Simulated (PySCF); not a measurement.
Pb(I)(NH2) (H2INPb), SMILES [NH2][Pb][I] (connectivity only; charge and spin as stated), neutral, multiplicity 1. Atoms are numbered in the order given.

```xyz
5

Pb     0.2485     1.0298     0.0000
I     -0.0447    -1.8334     0.0000
N     -1.8736     1.3949     0.0000
H     -2.5711     0.6428     0.0000
H     -2.3205     2.3179     0.0000
```

Coordinates come from a PBE-D3(BJ)/def2-SVP optimisation. The def2 effective core potentials stand for the cores of I, Pb; spin–orbit coupling is left out. One conformer was computed; it need not be the lowest.

Level of theory: PySCF 2.14.0 with TDDFT-PBE0/def2-SVPD.

Vertical excitations. Isolated molecule, no solvent. State labels are in the subgroup Cs.

Computed UV-visible absorptions:
```tsv
state	symmetry	energy (eV)	λ (nm)	f	main pairs
S1	A"	3.41	363	0.001	HOMO−1→LUMO 100 %
S2	A'	3.67	338	0.030	HOMO→LUMO 93 %
S3	A"	3.98	312	0.008	HOMO−3→LUMO 100 %
S4	A'	4.38	283	0.040	HOMO−2→LUMO 88 %
S5	A"	4.45	278	0.007	HOMO→LUMO+1 99 %
S6	A'	4.54	273	0.014	HOMO−1→LUMO+1 93 %
S7	A"	5.01	247	0.001	HOMO−2→LUMO+1 98 %
S8	A"	5.50	225	0.014	HOMO→LUMO+2 81 %
S9	A"	5.55	224	0.007	HOMO−4→LUMO 89 %
S10	A'	5.62	221	0.172	HOMO−1→LUMO+2 58 %, HOMO−3→LUMO+1 37 %
T1	A'	2.82	439	0	HOMO→LUMO 68 %, HOMO−2→LUMO 31 %
T2	A"	3.21	386	0	HOMO−1→LUMO 77 %, HOMO−3→LUMO 21 %
T3	A'	3.46	358	0	HOMO−2→LUMO 67 %, HOMO→LUMO 31 %
T4	A"	3.56	348	0	HOMO−3→LUMO 76 %, HOMO−1→LUMO 22 %
```
Triplets are in the Tamm–Dancoff approximation, which puts them higher than full response would, so one can lie above its singlet here.
